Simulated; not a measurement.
# MgO (001) on Au(100): work function and capacitance, part 3 of 3

Wanted: Δφ, ε and EOT of MgO (001) on Au(100).

Plane-wave DFT, PBE-D3(BJ), built-in PAW (the session's first sound run).

So far, work function, upper face (eV): step 2 (the bare metal) 4.99; step 3 (6 atoms, units 1) 3.69; step 7 (8 atoms, units 2) 3.27; step 11 (10 atoms, units 3) 3.29; step 15 (14 atoms, units 5) 3.28.

**18. Response with the atoms held, 14 atoms, units 5 (continued)**

Local field over the applied field, running mean. From the potentials at -0.1 and 0.1 V/Å; running mean over 1.989 and then 2.105 Å. Table of local field over applied field by z:

| z (Å) | local field over applied field |
| --- | --- |
| 5 | 0.989 |
| 6 | 0.927 |
| 7 | 0.708 |
| 8 | 0.347 |
| 9 | 0.0794 |
| 10 | 0.00876 |
| 11 | 0.0114 |
| 12 | 0.0111 |
| 13 | 0.0102 |
| 14 | 0.0106 |
| 15 | 0.0477 |
| 16 | 0.119 |
| 17 | 0.180 |
| 18 | 0.232 |
| 19 | 0.275 |
| 20 | 0.297 |
| 21 | 0.306 |
| 22 | 0.309 |
| 23 | 0.308 |
| 24 | 0.298 |
| 25 | 0.272 |
| 26 | 0.301 |
| 27 | 0.512 |
| 28 | 0.798 |
| 29 | 0.954 |
| 30 | 0.993 |

From the metal's top layer to the film's top atom it is 11.0 Å, gap included. Seen from far outside, the potential is that of a bare conductor whose surface lies 1.66 Å under the top atom: the vacuum-equivalent thickness, 1.66 Å.

**19. Work function against thickness**

This step: plane-wave DFT, PBE-D3(BJ), built-in PAW; work function against the film's thickness.

The runs are now put side by side.

Work function, upper face against units of the film:

| units of the film | work function, upper face (eV) |
| --- | --- |
| 0.00 | 4.99 |
| 1.00 | 3.69 |
| 2.00 | 3.27 |
| 3.00 | 3.29 |
| 5.00 | 3.28 |

Dipole along the normal against units of the film:

| units of the film | dipole along the normal (e·Å) |
| --- | --- |
| 0.00 | 5.3e-4 |
| 1.00 | 0.0645 |
| 2.00 | 0.0850 |
| 3.00 | 0.0844 |
| 5.00 | 0.0848 |

**20. Capacitance series, atoms held**

This step: plane-wave DFT, PBE-D3(BJ), built-in PAW; capacitance of a film on a metal against thickness, atoms held.

Films in series add their inverse capacitances, so the voltage drop grows with thickness at the rate 1/ε.

Numbers from this step:

- slope: 0.3145
- ε of the interior: 3.179
- intercept of the fit: -1.801 Å

The vacuum-equivalent thickness by film thickness:

| film thickness (Å) | vacuum-equivalent thickness (Å) |
| --- | --- |
| 2.57 | -0.977 |
| 4.71 | -0.347 |
| 6.80 | 0.345 |
| 11.01 | 1.66 |

By hand, from the thinnest and the thickest film: slope = (1.665 − (-0.977)) / (11.010 − 2.568) = 0.313, so ε = 1/0.313 = 3.19.

**21. Varying the input**

This step: plane-wave DFT, PBE-D3(BJ), built-in PAW, but for the change named below.

System of this step: 1 unit of MgO (001) on Au(100). The cell holds 6 atoms: 4 Au, 1 Mg and 1 O. Its edges and angles: a = 2.977 Å, b = 2.977 Å, c = 26.089 Å, α = 90.0°, β = 90.0°, γ = 90.0°. Regions: metal, 4 atoms (4 Au); film, 2 atoms (1 Mg and 1 O). Vacuum lies along c.

A run with a changed input: it repeats the earlier run at 0.1 V/Å, 1 unit with magnetization to spin_polarized: true and scf.n_extra_bands to 8.

File input.yaml:

```yaml
crystal:
  lattice:
    - [2.97691955, 0.0, 0.0]
    - [0.0, 2.97691955, 0.0]
    - [0.0, 0.0, 26.0893443986]
  atoms:
    - { symbol: Au, position: [0.5, 0.5, 0.3449684232], spin: -4.0 }
    - { symbol: Au, position: [0.0, 0.0, 0.4212236216], spin: 2.0 }
    - { symbol: Au, position: [0.5, 0.5, 0.4968990598], spin: 4.0 }
    - { symbol: Au, position: [0.0, 0.0, 0.5720280499], spin: 4.0 }
    - { symbol: Mg, position: [0.5, 0.5, 0.6645686327], spin: -4.0 }
    - { symbol: O, position: [0.0, 0.0, 0.6704657553], spin: -0.5 }
kpoints:
  mp_grid: { grid: [12, 12, 1] }
hamiltonian:
  xc: pbe
  dispersion: d3bj
scf:
  occupations: { method: fermi_dirac, width: 0.1 }
  convergence: { dr2_threshold: 1.0e-10 }
  n_extra_bands: 8
efield:
  axis: 3
  dipole_correction: true
  ramp_position: 0.9754
  ramp_width: 0.0606
  amplitude: 0.1
output:
  write_potential: true
  write_density: true
  volumetric_format: npy
magnetization:
  spin_polarized: true
```

The run is started by

```sh
> dft run input.yaml --threads 4 --pin off --max-ram 12288MiB --backend cpu --events-out ev --progress --plain --runs-dir out
```

The job ended after 35 s (4 threads of Arm Neoverse V1, shared host; peak memory 1 GiB; 2.2 min of CPU time).

This step gave:

```
energy at zero smearing : -55092.1213 eV
dipole along the normal : 0.1179 e·Å
```

| quantity | this run | earlier run | difference |
| --- | --- | --- | --- |
| dipole along the normal (e·Å) | 0.1179 | 0.1179 | 2.6e-6 |

The dipole moves by under 0.5 % or 5e-5 e·Å. The run took 17 SCF cycles against 15.

**22. The same run with other settings: crystal.symmetry = {"detect": false}**

This step: plane-wave DFT, PBE-D3(BJ), built-in PAW.

Another changed input: it repeats the earlier run at 0.1 V/Å, 1 unit with crystal.symmetry to detect: false.

input.yaml, the sections that differ from step 21:

```yaml
crystal:
  lattice:
    - [2.97691955, 0.0, 0.0]
    - [0.0, 2.97691955, 0.0]
    - [0.0, 0.0, 26.0893443986]
  atoms:
    - { symbol: Au, position: [0.5, 0.5, 0.3449684232] }
    - { symbol: Au, position: [0.0, 0.0, 0.4212236216] }
    - { symbol: Au, position: [0.5, 0.5, 0.4968990598] }
    - { symbol: Au, position: [0.0, 0.0, 0.5720280499] }
    - { symbol: Mg, position: [0.5, 0.5, 0.6645686327] }
    - { symbol: O, position: [0.0, 0.0, 0.6704657553] }
  symmetry: { detect: false }
scf:
  occupations: { method: fermi_dirac, width: 0.1 }
  convergence: { dr2_threshold: 1.0e-10 }
# kpoints, hamiltonian, efield, output: as in step 21
# magnetization: removed
```

The job ended after 42 s (4 threads; peak memory 1.2 GiB).

| quantity | this run | earlier run | difference |
| --- | --- | --- | --- |
| dipole along the normal (e·Å) | 0.1179 | 0.1179 | -1.9e-8 |

The dipole moves by under 0.5 % or 5e-5 e·Å.

**23. Results**

* work function of the strained metal: 4.99 eV
* work function with 1 unit: 3.69 eV
* work function with 2 units: 3.27 eV
* work function with 3 units: 3.29 eV
* work function with 5 units: 3.28 eV
* electronic ε of the film: 3.18
* vacuum-equivalent thickness, 5 units, atoms held: 1.66 Å

**Reading.** The thickest film changes the work function by -1.72 eV, to 3.28 eV, and the film's electronic ε comes to 3.18. The change is set by the first layers and then levels off. A fall is what compression of the metal's electron tail, or electrons passing from film to metal, would give. Each further ångström of film adds 0.31 Å of vacuum-equivalent thickness with the atoms held. The intercept, -1.8 Å, holds the interface and the free surface together; it counts up to the top atom, and the screening charge reaches about an ångström beyond that. Film thickness counts from the metal's top layer to the film's top atom, and the fit includes the thinnest film, which has no interior. The metal is strained by 3.2 % against its tabulated lattice to fit the film, and one registry was run.

[Logs are printed without paths, hosts, clocks, repeated set-up lines and the standing remarks that a program may print on its own settings, such as how far it seeks lower states.]

[Hosts, paths, dates, database ids (printed as entryN), source tags and the programs' standing remarks are cut or masked in the printed files.]

[Maps of the electrostatic potential energy from the program leave out the sawtooth potential of an applied field or a dipole correction, so their vacuum need not be flat; planar profiles and work functions include it.]
